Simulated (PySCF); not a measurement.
Gas-phase reaction: CH₃CHF₂ = 2 HF + C₂H₂ (acetylene)

Energies from PySCF, thermal terms from the rigid-rotor harmonic-oscillator model, ideal gas at 1 bar. † marks an energy on the PBE0/def2-TZVP geometry and frequencies; other levels use their own. MP2 and CCSD(T) freeze the core. 6-31G* has spherical d functions here. All species are closed-shell singlets. B3LYP is the form with VWN-RPA correlation. MP2 isn't extrapolated to the basis-set limit. CCSD(T) isn't extrapolated to the basis-set limit.

```csv
level,"ΔH°(298 K), kJ"
B3LYP/6-31G*,333
B3LYP/def2-TZVP†,?
CCSD(T)/def2-SVP†,?
HF/6-31G*,293
MP2/def2-TZVPP†,?
PBE/def2-TZVP†,237
PBE0/def2-SVP†,310
PBE0/def2-TZVP,250
r2SCAN/def2-TZVP†,?
```

Task: Some entries are withheld; supply them.

Result: 
- B3LYP/def2-TZVP†, ΔH°(298 K), kJ: 213
- CCSD(T)/def2-SVP†, ΔH°(298 K), kJ: 237
- MP2/def2-TZVPP†, ΔH°(298 K), kJ: 182
- r2SCAN/def2-TZVP†, ΔH°(298 K), kJ: 249
